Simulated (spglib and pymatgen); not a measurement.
Space group Cmcm (No. 63); a = 4.735 Å, b = 17.241 Å, c = 4.639 Å, α = 90.00°, β = 90.00°, γ = 90.00°

```tsv
atom	site	symmetry	x	y	z
Ba	4c	m2m	0.0000	0.6049	0.2500
As	4c	m2m	0.0000	0.0399	0.7500
As	4c	m2m	0.0000	0.2496	0.2500
Pt	4c	m2m	0.0000	0.1893	0.7500
```

Problem. Decompose the zone-centre vibrations into irreducible representations and say which are IR or Raman active.

Solution. Point group mmm, 8 atoms in the primitive cell, 24 modes. Γ = 4Ag + 4B1g + 4B3g + 4B1u + 4B2u + 4B3u. Acoustic: B1u + B2u + B3u. IR active: 3B1u + 3B2u + 3B3u. Raman active: 4Ag + 4B1g + 4B3g. Silent: none. (Labels as in phonopy's character tables, standard setting.)

The structure is the DFT-relaxed one (GGA, GGA+U or r2SCAN) of Materials Project entry mp-9769. Worked out with spglib and pymatgen to 0.01 Å.
